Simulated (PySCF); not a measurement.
Gas-phase reaction: 2 SiH₂(NH₂)₂ + 2 Si₂N ⇌ 3 N₂ + 6 SiH₂

Energies from PySCF, thermal terms from the rigid-rotor harmonic-oscillator model, ideal gas at 1 bar. † marks an energy on the PBE0/def2-TZVP geometry and frequencies; other levels use their own. 6-31G* has spherical d functions here. Open shells (unrestricted): Si₂N (multiplicity 2, electronic degeneracy 4); the rest are closed-shell singlets. Spin-orbit splitting is ignored; it lowers the true energy and changes the entropy of Si₂N. B3LYP is the form with VWN-RPA correlation. No R ln 2 is added for the mirror-image form of SiH₂(NH₂)₂. SiH₂(NH₂)₂: computed as isolated molecules; such fragments, hydroxides, amides, oligomers or adducts are transient or little studied in the gas. The harmonic model lacks anharmonicity and excited electronic states, which grow with temperature; levels with a mode under 35 cm⁻¹ are left out. Internal rotation in SiH₂(NH₂)₂ is treated as a harmonic vibration of one conformer, which makes the entropy rough.

```
level               ΔE electronic, kJ  ΔH°(298 K), kJ  ΔS°(298 K), J/K  ΔG°(2000 K), kJ
------------------  -----------------  --------------  ---------------  ---------------
B3LYP/6-31G*                     1154            1021              731             -387
B3LYP/def2-TZVP†                 1231            1098              721             -287
M06-2X/def2-TZVP†                1304            1171              721             -214
PBE/def2-SVP                     1254            1125              725             -267
PBE/def2-TZVP†                   1315            1182              721             -203
PBE0/def2-QZVP†                  1373            1240              721             -145
PBE0/def2-TZVP                   1340            1207              721             -178
ωB97M-V/def2-TZVP†               1239            1106              721             -279
ωB97X-V/def2-TZVP†               1229            1096              721             -289
```
ΔH° is lowest at B3LYP/6-31G* and highest at PBE0/def2-QZVP†. No reference value is set beside these.
